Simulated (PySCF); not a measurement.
Gas-phase reaction: BH₂ → BH + H

Method: PySCF energies (xtb for GFN2) plus ideal-gas RRHO corrections (1 bar). The comparison is the NASA 1993 polynomial table, which mixes measured and estimated data. After a fit of one offset per element over all species, the range-separated, M06-2X, PBE0/def2-QZVP and CCSD(T)/def2-TZVPP enthalpies, where run, lie to one side of the table for BH₂ (+121 kJ/mol): a fault of the table's entry, another state or a shared error of the levels is possible; this was not checked at source. S°(298 K) at PBE0/def2-TZVP differs from the NASA 1993 table for BH₂ (+14 J/mol/K); whether the harmonic model or the table's entry is off was not settled. † marks an energy on the PBE0/def2-TZVP geometry and frequencies; other levels use their own. MP2 and CCSD(T) freeze the core. 6-31G* has spherical d functions here. Open shells (unrestricted): BH₂ (multiplicity 2), H (multiplicity 2); the rest are closed-shell singlets. GFN2 has no spin-polarisation term. For this reaction the table lies outside the span of B3LYP, CCSD(T), M06-2X, MP2, PBE0, r2SCAN, ωB97M-V, ωB97X-V in their largest bases here; which side is off was not settled. MP2 isn't extrapolated to the basis-set limit; its ΔH°(298 K) is 346.7 kJ in def2-SVP and 348.2 kJ in def2-TZVPP. CCSD(T) isn't extrapolated to the basis-set limit; its ΔH°(298 K) is 325.8 kJ in def2-SVP and 330.2 kJ in def2-TZVPP. The harmonic model lacks anharmonicity and excited electronic states, which grow with temperature; levels with a mode under 35 cm⁻¹ are left out. The table's entry may be an old estimate for BH₂, BH (not checked at source).

ΔH° and ΔS° at 298 K: table 460 kJ, 106 J/K; CCSD(T)/def2-SVP† 326 kJ, 92 J/K; GFN2-xTB 436 kJ, 92 J/K; HF/6-31G* 329 kJ, 92 J/K; MP2/def2-SVP† 347 kJ, 92 J/K; PBE/def2-SVP 362 kJ, 92 J/K.

Q: With the heat capacities included, give log10 K at 500, 1400, 1600, 1800, 2500 K for each.

A: 
```json
[
 {"T (K)": "500", "table": "-42.4", "CCSD(T)/def2-SVP†": "-29.1", "GFN2-xTB": "-40.7", "HF/6-31G*": "-29.4", "MP2/def2-SVP†": "-31.3", "PBE/def2-SVP": "-32.9"},
 {"T (K)": "1400", "table": "-11.2", "CCSD(T)/def2-SVP†": "-6.9", "GFN2-xTB": "-11.0", "HF/6-31G*": "-7.0", "MP2/def2-SVP†": "-7.6", "PBE/def2-SVP": "-8.2"},
 {"T (K)": "1600", "table": "-9.0", "CCSD(T)/def2-SVP†": "-5.3", "GFN2-xTB": "-9.0", "HF/6-31G*": "-5.4", "MP2/def2-SVP†": "-6.0", "PBE/def2-SVP": "-6.5"},
 {"T (K)": "1800", "table": "-7.3", "CCSD(T)/def2-SVP†": "-4.1", "GFN2-xTB": "-7.3", "HF/6-31G*": "-4.1", "MP2/def2-SVP†": "-4.7", "PBE/def2-SVP": "-5.1"},
 {"T (K)": "2500", "table": "-3.5", "CCSD(T)/def2-SVP†": "-1.3", "GFN2-xTB": "-3.7", "HF/6-31G*": "-1.4", "MP2/def2-SVP†": "-1.8", "PBE/def2-SVP": "-2.1"}
]
```
Ten kJ in ΔG° is worth 1.04 decades in K at 500 K and 0.21 at 2500 K. Holding ΔH° and ΔS° at their 298 K values would give -4.1 (table), -2.0 (CCSD(T)/def2-SVP†), -4.3 (GFN2-xTB) at 2500 K.
